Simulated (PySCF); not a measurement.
Gas-phase reaction: H₂CSiH₂ + 3 CH₃SiH₃ + N₂ → 2 SiH₂ + 2 H₃SiN(CH₃)₂

Method: PySCF energies plus ideal-gas RRHO corrections (1 bar). † marks an energy on the PBE0/def2-TZVP geometry and frequencies; other levels use their own. MP2 and CCSD(T) freeze the core. All species are closed-shell singlets. H₂CSiH₂: computed as isolated molecules; such fragments, hydroxides, amides, oligomers or adducts are transient or little studied in the gas. MP2 isn't extrapolated to the basis-set limit. CCSD(T) isn't extrapolated to the basis-set limit.

| level | ΔH°(298 K), kJ |
|---|---|
| BLYP/def2-TZVP† | 403 |
| CCSD(T)/def2-SVP† | [?] |
| HF/def2-TZVP† | 395 |
| M06-2X/def2-TZVP† | [?] |
| MP2/def2-SVP† | [?] |
| MP2/def2-TZVPP† | 405 |
| PBE/def2-SVP | [?] |
| PBE0/def2-SVP† | 332 |
| PBE0/def2-TZVP | 364 |
| LDA/def2-TZVP† | 289 |
| ωB97M-V/def2-TZVP† | 359 |

Q: What belongs in the gaps?

A: 
- CCSD(T)/def2-SVP†, ΔH°(298 K), kJ: 367
- M06-2X/def2-TZVP†, ΔH°(298 K), kJ: 339
- MP2/def2-SVP†, ΔH°(298 K), kJ: 396
- PBE/def2-SVP, ΔH°(298 K), kJ: 345
